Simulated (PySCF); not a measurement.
Precursor series Zr Cl-OH. Isolated molecules, 0 K electronic values unless said otherwise. One relaxed conformer stands for each flexible species; it need not be the lowest.

Level of theory: PBE-D3(BJ)/def2-TZVP // PBE-D3(BJ)/def2-SVP (PySCF 2.14.0). All candidates: neutral, multiplicity 1. 

| Property | Result |
|---|---|
| HOMO–LUMO gap | 5.06 eV |
| LUMO | -2.86 eV |
| HOMO | -7.92 eV |

Name which member has these values.
A) [Zr(OH)4]
B) [Zr(Cl)4]
C) [Zr(Cl)3(OH)]
D) [Zr(Cl)2(OH)2]

C, [Zr(Cl)3(OH)]. The others give [Zr(Cl)2(OH)2]: 5.35 eV, -2.17 eV, -7.52 eV; [Zr(OH)4]: 6.13 eV, -0.64 eV, -6.77 eV; [Zr(Cl)4]: 4.79 eV, -3.55 eV, -8.34 eV
